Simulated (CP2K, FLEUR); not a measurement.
A FLEUR input for a self-consistent single point of RuPt (P1, 2 atoms in the cell) (DFT, PBEsol, all-electron FLAPW (FLEUR), scalar-relativistic valence):

Input of the input generator:

```
RuPt crystal
&input film=f /
1.0000000000 0.0000000000 0.0000000000
0.0000000000 1.0000000000 0.0000000000
0.0000000000 0.0000000000 1.4254914741
5.1898115478
1.0 1.0 1.0

2
44 -0.0209390000 0.0022850000 0.0020430000
78 0.5209390000 0.4977150000 0.4979570000

&comp jspins=1 /
&exco xctyp='PBEs' /
&kpt div1=9 div2=9 div3=6 gamma=t /
&end /
```

```xml
<?xml version="1.0" encoding="UTF-8" standalone="no"?>
<fleurInput fleurInputVersion="0.39">
   <comment>
      RuPt crystal                                                                                        
   </comment>
   <calculationSetup>
      <cutoffs Kmax="4.3" Gmax="12.9" GmaxXC="12.9" numbands="0"/>
      <scfLoop itmax="60" minDistance="0.00001" maxIterBroyd="15" imix="Anderson" alpha="0.05" precondParam="0.0" spinf="2.0"/>
      <coreElectrons ctail="T" frcor="F" kcrel="0" coretail_lmax="0"/>
      <xcFunctional name="PBEs" relativisticCorrections="F"/>
      <magnetism jspins="1"/>
      <soc l_soc="F" theta="0.0" phi="0.0" spav="F"/>
      <expertModes spex="0" secvar="F"/>
      <geometryOptimization l_f="T" forcealpha="1.0" forcemix="BFGS" epsdisp="0.00001" epsforce="0.00001"/>
      <ldaU l_linMix="F" mixParam="0.05" spinf="1.0"/>
   </calculationSetup>
   <cell>
      <bzIntegration valenceElectrons="30.0" mode="hist" fermiSmearingEnergy="0.00367493">
         <kPointListSelection listName="default-1"/>
         <!-- k-points included here -->
         <xi:include xmlns:xi="http://www.w3.org/2001/XInclude" href="kpts.xml"> </xi:include>
      </bzIntegration>
      <!-- symmetry operations included here -->
      <xi:include xmlns:xi="http://www.w3.org/2001/XInclude" href="sym.xml"> </xi:include>
      <bulkLattice scale="1.0">
         <bravaisMatrix>
            <row-1>    5.1898115477999998     0.0000000000000000     0.0000000000000000</row-1>
            <row-2>    0.0000000000000000     5.1898115477999998     0.0000000000000000</row-2>
            <row-3>    0.0000000000000000     0.0000000000000000     7.3980321135746241</row-3>
         </bravaisMatrix>
      </bulkLattice>
   </cell>
   <atomSpecies>
      <species name="Ruthenium (Ru)" element="Ru" atomicNumber="44">
         <mtSphere radius="2.32" gridPoints="817" logIncrement="0.016"/>
         <atomicCutoffs lmax="10" lnonsphr="8"/>
         <electronConfig flipSpins="F">
            <coreConfig>(1s1/2) (2s1/2) (2p1/2) (2p3/2) (3s1/2) (3p1/2) (3p3/2) (4s1/2) (3d3/2) (3d5/2)</coreConfig>
            <valenceConfig>(4p1/2) (4p3/2) (5s1/2) (4d3/2) (4d5/2)</valenceConfig>
            <stateOccupation state="(5s1/2)" spinUp="0.5" spinDown="0.5"/>
            <stateOccupation state="(4d3/2)" spinUp="1.4" spinDown="1.4"/>
            <stateOccupation state="(4d5/2)" spinUp="2.1" spinDown="2.1"/>
         </electronConfig>
         <energyParameters s="5" p="5" d="4" f="4"/>
         <lo type="SCLO" l="1" n="4" eDeriv="0"/>
      </species>
      <species name="Platinum (Pt)" element="Pt" atomicNumber="78">
         <mtSphere radius="2.32" gridPoints="817" logIncrement="0.016"/>
         <atomicCutoffs lmax="10" lnonsphr="8"/>
         <electronConfig flipSpins="F">
            <coreConfig>(1s1/2) (2s1/2) (2p1/2) (2p3/2) (3s1/2) (3p1/2) (3p3/2) (4s1/2) (3d3/2) (3d5/2) (4p1/2) (4p3/2) (5s1/2) (4d3/2) (4d5/2) (4f5/2) (4f7/2)</coreConfig>
            <valenceConfig>(5p1/2) (5p3/2) (6s1/2) (5d3/2) (5d5/2)</valenceConfig>
            <stateOccupation state="(6s1/2)" spinUp="0.5" spinDown="0.5"/>
            <stateOccupation state="(5d3/2)" spinUp="1.8" spinDown="1.8"/>
            <stateOccupation state="(5d5/2)" spinUp="2.7" spinDown="2.7"/>
         </electronConfig>
         <energyParameters s="6" p="6" d="5" f="5"/>
         <lo type="SCLO" l="1" n="5" eDeriv="0"/>
      </species>
   </atomSpecies>
   <atomGroups>
      <atomGroup species="Ruthenium (Ru)">
         <relPos label="                   1">-.0209390000 .0022850000 .0020430000</relPos>
         <force calculate="T" relaxXYZ="TTT"/>
      </atomGroup>
      <atomGroup species="Platinum (Pt)">
         <relPos label="                   2">-.4790610000 .4977150000 .4979570000</relPos>
         <force calculate="T" relaxXYZ="TTT"/>
      </atomGroup>
   </atomGroups>
   <output dos="F" band="F" slice="F">
      <checks vchk="F" cdinf="F"/>
      <bandDOS minEnergy="-.5*Htr" maxEnergy="0.5*Htr" sigma="0.015" storeEVData="T"/>
      <vacuumDOS vacdos="F" integ="F" star="F" nstars="0" locx1="0.0" locy1="0.0" locx2="0.0" locy2="0.0" nstm="0" tworkf="0.0"/>
      <unfoldingBand unfoldBand="F" supercellX="1" supercellY="1" supercellZ="1"/>
      <plotting iplot="0" polar="F">
         <plot TwoD="T" vec1="  1.0  0.0  0.0" vec2="  0.0  1.0  0.0" vec3="  0.0  0.0  1.0" zero="  0.0  0.0  0.0" file="plot"/>
      </plotting>
      <chargeDensitySlicing numkpt="0" minEigenval="0.0" maxEigenval="0.0" nnne="0" pallst="F"/>
      <specialOutput eonly="F"/>
      <magneticCircularDichroism mcd="F" energyLo="-10.0" energyUp="0.0"/>
   </output>
  <!-- We include the file relax.xml here to enable relaxations (see documentation) -->
  <xi:include xmlns:xi="http://www.w3.org/2001/XInclude" href="relax.xml"> <xi:fallback/> </xi:include>
</fleurInput>
```

**Question.** Give the CP2K input for the same structure, mesh, smearing and functional.

**Answer.** This is the input that was run; spellings and numerical settings could be chosen otherwise.

```
&GLOBAL
  PROJECT scf
  RUN_TYPE ENERGY_FORCE
  PRINT_LEVEL MEDIUM
&END GLOBAL
&FORCE_EVAL
  METHOD Quickstep
  STRESS_TENSOR ANALYTICAL
  &DFT
    BASIS_SET_FILE_NAME BASIS_MOLOPT
    POTENTIAL_FILE_NAME GTH_POTENTIALS
    &QS
      METHOD GPW
      EPS_DEFAULT 1E-10
    &END QS
    &MGRID
      CUTOFF 500
      REL_CUTOFF 40
      NGRIDS 5
    &END MGRID
    &SCF
      SCF_GUESS ATOMIC
      EPS_SCF 1E-7
      MAX_SCF 100
      ADDED_MOS 7
      &DIAGONALIZATION
        ALGORITHM STANDARD
      &END DIAGONALIZATION
      &MIXING
        METHOD BROYDEN_MIXING
        ALPHA 0.3
        NBUFFER 8
        BETA 1.5
      &END MIXING
      &SMEAR ON
        METHOD FERMI_DIRAC
        ELECTRONIC_TEMPERATURE [K] 1160.45
      &END SMEAR
    &END SCF
    &KPOINTS
      SCHEME MONKHORST-PACK 9 9 6
      GAMMA_CENTERED T
    &END KPOINTS
    &XC
      &XC_FUNCTIONAL
        &PBE
          PARAMETRIZATION PBESOL
        &END PBE
      &END XC_FUNCTIONAL
    &END XC
    &PRINT
      &MO
        EIGENVALUES T
        OCCUPATION_NUMBERS T
        NDIGITS 8
        FILENAME mo
        &EACH
          QS_SCF 0
        &END EACH
        ADD_LAST NUMERIC
      &END MO
      &MULLIKEN ON
      &END MULLIKEN
    &END PRINT
  &END DFT
  &SUBSYS
    &CELL
      ABC 2.74633000 2.74633000 3.91487000
      ALPHA_BETA_GAMMA 90.00000000 90.00000000 90.00000000
      PERIODIC XYZ
    &END CELL
    &COORD
      SCALED
      Ru      -0.02093900     0.00228500     0.00204300
      Pt       0.52093900     0.49771500     0.49795700
    &END COORD
    &KIND Ru
      BASIS_SET DZVP-MOLOPT-SR-GTH-q16
      POTENTIAL GTH-PBE-q16
    &END KIND
    &KIND Pt
      BASIS_SET DZVP-MOLOPT-SR-GTH-q18
      POTENTIAL GTH-PBE-q18
    &END KIND
  &END SUBSYS
  &PRINT
    &FORCES ON
    &END FORCES
    &STRESS_TENSOR ON
    &END STRESS_TENSOR
  &END PRINT
&END FORCE_EVAL
```

Basis, cutoffs, solver keys and any potentials are the target program's own. This input uses DFT PBEsol, GPW, DZVP-MOLOPT-SR-GTH basis, GTH-PBE potentials (GTH_POTENTIALS).

The starting cell comes from a database of computed structures (which also holds hypothetical and non-ambient phases and stackings), without a prior relaxation at this level. Its atoms were displaced at random from the sites of space group no. 123.
